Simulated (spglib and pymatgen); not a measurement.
**Yb2Sn2O7 structure problem**

```cif
data_O56Sn16Yb16
_chemical_formula_sum 'Yb16 Sn16 O56'
_space_group_name_H-M_alt 'Fd-3m :1'
_space_group_IT_number 227
_space_group_name_Hall 'F 4d 2 3 -1d'
_cell_length_a 10.53716
_cell_length_b 10.53716
_cell_length_c 10.53716
_cell_angle_alpha 90.000
_cell_angle_beta 90.000
_cell_angle_gamma 90.000
loop_
_atom_site_label
_atom_site_type_symbol
_atom_site_symmetry_multiplicity
_atom_site_Wyckoff_symbol
_atom_site_fract_x
_atom_site_fract_y
_atom_site_fract_z
_atom_site_occupancy
Yb1 Yb 16 c 0.12500 0.12500 0.12500 1
Sn1 Sn 16 d 0.62500 0.62500 0.62500 1
O1 O 8 a 0.00000 0.00000 0.00000 1
O2 O 48 f 0.00000 0.00000 0.28886 1
```

Problem. List the strongest reflections for neutron radiation (λ = 1.5401 Å).

Solution. Simulated powder pattern, neutron, λ = 1.5401 Å (kinematic, ideal powder, no thermal factors, coherent scattering alone; the 30 strongest lines at most, above 1 %, up to 2θ = 90°):

```csv
2θ (°),I/Imax (%),hkl
14.54,2.7,(111)
29.33,51,(222)
37.15,26,(331)
41.96,3.8,(422)
44.63,13,(511)+(333)
48.84,100,(440)
51.23,3.0,(531)
55.06,1.3,(620)
57.99,46,(622)
60.84,1.5,(444)
62.92,7.6,(711)+(551)
68.30,8.5,(731)+(553)
71.55,24,(800)
73.48,20,(733)
76.65,11,(822)+(660)
78.53,5.2,(555)+(751)
79.15,30,(662)
81.63,6.6,(840)
83.49,11,(753)+(911)
86.56,1.9,(664)
88.39,1.1,(931)
```

The structure is the DFT-relaxed one (GGA, GGA+U or r2SCAN) of Materials Project entry mp-20342. (spglib and pymatgen; tolerance 0.01 Å.)
